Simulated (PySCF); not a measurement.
A series of substituents X on one scaffold: vinyl-X. All species are isolated molecules in the gas phase. One relaxed conformer stands for each flexible species; it need not be the lowest. Strings in code marks are SMILES.

Calculation: PBE-D3(BJ)/def2-TZVP // B3LYP-D3(BJ)/def2-TZVP (PySCF). 

A: X = methyl (`C=CC`)
B: X = carbamoyl (`C(C(N)=O)=C` (C–C–C–O torsion 0°))
C: X = formyl
D: X = cyanomethyl (`C(CC=C)#N`)
E: X = fluoro (`C(F)=C`)
F: X = vinyl (`C=CC=C` (C–C–C–C torsion 180°))

Task: Pick the species with the lowest LUMO.

Result: C (-2.95 eV); next is B (-2.05 eV).
